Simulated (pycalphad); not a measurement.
All values are pycalphad results on the COST 507 light-alloy database (1999) (1 atm), not direct measurements. The database dates from 1999; later assessments differ in places, in temperatures and in the compounds included. Amounts are mole fractions of atoms.

Problem. Give the equilibrium state of Mg-1.85Zn-0.34Cu (at.%) at 850 K.

Solution. hcp, fraction 0.805, with 0.58 Zn, 0.01 Cu at.%; liquid, fraction 0.195, with 7.1 Zn, 1.7 Cu at.%.

Problem. Give the equilibrium state of Mg-1.85Zn-0.34Cu (at.%) at 400 K.

Solution. 
```
T = 400.00 K, P = 101325 Pa, N = 1 mol of atoms
G = -14010 J/mol, H = 2203 J/mol, S = 40.53 J/(mol K)  (SER reference)
chemical potentials (J/mol): Mg -13480, Zn -34516, Cu -54895
phase             fraction      x(Mg)      x(Zn)      x(Cu)
HCP_A3              0.9725     0.9958     0.0042   5.93e-09
LAVES_C36           0.0236     0.3334     0.5329     0.1337
MGZN                0.0039     0.4800     0.4574     0.0626
```

Database names, with the compositions (at.%) that they take in these runs: LAVES_C36: Zn 50-53 Mg 33 Cu 13-17; MGZN: Mg 48 Zn 46 Cu 6. HCP_A3 is hcp.
